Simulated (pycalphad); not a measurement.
# Phase fractions of Al-13.58Zn (at.%)

CALPHAD calculation (pycalphad, COST 507 light-alloy database (1999)), 1 atm. The data set is of 1999 and partly superseded. Amounts are mole fractions of atoms. Kinetics are ignored, which matters at the lower temperatures.

```
T (K)  liquid    fcc  hcp (Zn)
-----  ------  -----  --------
900     1.000      -         -
860     0.380  0.620         -
820         -  1.000         -
580         -  1.000         -
540         -  0.985     0.015
500         -  0.937     0.063
460         -  0.910     0.090
420         -  0.893     0.107
380         -  0.882     0.118
```
